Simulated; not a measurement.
Input file for the program: R-CCSD(T)/def2-SVP on H2I2Si (SMILES I[SiH2]I), a point of a bond scan (R = 1.473 Å). Elements past Kr take the def2 small-core potentials; no spin–orbit coupling. The run froze 23 orbitals, filled d shells among them.

Input for the program:
```yaml
crystal:
  periodic: [false, false, false]
  atoms:
    - {symbol: Si, position_ang: [-0.01220099, -1.17808406, 0.03943979]}
    - {symbol: I, position_ang: [2.02978943, 0.17319391, 0.01774177]}
    - {symbol: I, position_ang: [-2.02578381, 0.21357461, -0.03068998]}
    - {symbol: H, position_ang: [-0.03489178, -1.96182052, 1.28606769]}
    - {symbol: H, position_ang: [-0.00659228, -2.04373402, -1.15197011]}
basis:
  gaussian:
    orbitals: def2-SVP
    pivot_positions_ang: [[-0.01220099, -1.17808406, 0.03943979], [2.02978943, 0.17319391, 0.01774177], [-2.02578381, 0.21357461, -0.03068998], [-0.03489178, -1.96182052, 1.28606769], [-0.00659228, -2.04373402, -1.15197011]]
magnetization: {spin_polarized: false}
correlation: {method: ccsd_t, electrons: outside_noble_gas}
scf: {lower_state_search: off}
output: {orbitals: {seedname: ./end}}
```

Output:

```
WARN dft: RAYON_NUM_THREADS=4 ignored (pool sized by the plan → 4); use --threads N
Functional definition: HF
these checks for a lower state are left out or cut short: stability, starts, cluster_reference, orbital_swaps, neighbouring_geometries, increment
integrals: 0.08 GiB planned
1031 factors; integrals over basis functions are off by at most 2.5e-4 eV
mean field: 0.30 GiB planned
mean field evaluation 1: about -24037.0257 eV, gradient 1.6e1 eV
mean field evaluation 2: about -24037.0564 eV, gradient 1.6e1 eV
mean field evaluation 4: about -24038.0929 eV, gradient 1.6e0 eV
mean field evaluation 8: about -24038.1085 eV, gradient 3.9e-4 eV
mean field -24038.10847905 eV, -883.3841929900 hartree, gradient 6.4e-7 eV, S^2 0.000000; 0 other end points of the search recorded, 0 dependent functions left out
23 core orbitals not correlated
reference -24038.10847905 eV, -883.3841929900 hartree; 10, 10 occupied and 47, 47 virtual orbitals, 1031 factors
second order -7.92319626 eV of doubles, -0.00000000 eV of singles
coupled cluster: 0.18 GiB planned
cycle   1  -8.58805054 eV  change   -6.6e-1 eV  update   7.3e-2
cycle   2  -8.82092020 eV  change   -2.3e-1 eV  update   2.1e-2
cycle   3  -8.85643032 eV  change   -3.6e-2 eV  update   8.3e-3
cycle   4  -8.85472755 eV  change    1.7e-3 eV  update   1.8e-3
cycle   5  -8.85421765 eV  change    5.1e-4 eV  update   5.8e-4
cycle   6  -8.85409942 eV  change    1.2e-4 eV  update   1.7e-4
cycle   7  -8.85409189 eV  change    7.5e-6 eV  update   6.4e-5
cycle   8  -8.85410506 eV  change   -1.3e-5 eV  update   1.9e-5
perturbative correction -0.22058943 eV, -0.0081065120 hartree
Total energy: -24047.18317354 eV, -883.7176818615 hartree
Checks for a lower state left out: stability, starts, cluster_reference, orbital_swaps, neighbouring_geometries, increment
```

The run converged.

Cost: roughly 5 core-seconds.
